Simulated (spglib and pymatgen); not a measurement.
Simulated powder pattern, Co Kα, λ = 1.79026 Å (kinematic, ideal powder, no thermal factors, no anomalous dispersion; the 14 strongest lines at most, above 1 %, up to 2θ = 90°):

| 2θ (°) | I/Imax (%) |
|---|---|
| 33.85 | 5.3 |
| 35.72 | 4.0 |
| 37.99 | 34 |
| 47.82 | 27 |
| 48.63 | 4.7 |
| 50.03 | 55 |
| 51.02 | 15 |
| 51.79 | 17 |
| 54.08 | 22 |
| 54.81 | 27 |
| 56.11 | 100 |
| 59.87 | 33 |
| 81.23 | 6.8 |
| 83.08 | 11 |

**Question.** To which candidate does the pattern belong?
A) Ca(FeSi)2, I4/mmm (No. 139), a = b = 3.9439 Å, c = 9.8873 Å, α = β = γ = 90.00°
B) Ho(FeSi)2, I4/mmm (No. 139), a = b = 3.8695 Å, c = 9.8064 Å, α = β = γ = 90.00°
C) Fe5Si2B, I4/mcm (No. 140), a = b = 8.6965 Å, c = 4.4168 Å, α = β = γ = 90.00°
D) Si2Ni6B, P-62m (No. 189), a = b = 6.0719 Å, c = 2.8154 Å, α = β = 90.00°, γ = 120.00°

**Answer.** C, Fe5Si2B, I4/mcm (No. 140), a = b = 8.6965 Å, c = 4.4168 Å, α = β = γ = 90.00°

Other candidates: Si2Ni6B, DFT-relaxed, Materials Project mp-4720; Ho(FeSi)2, DFT-relaxed, Materials Project mp-3191; Ca(FeSi)2, DFT-relaxed, Materials Project mp-1068250.

The structure is the DFT-relaxed one (GGA, GGA+U or r2SCAN) of Materials Project entry mp-1188610. Analysis: spglib and pymatgen, 0.01 Å.
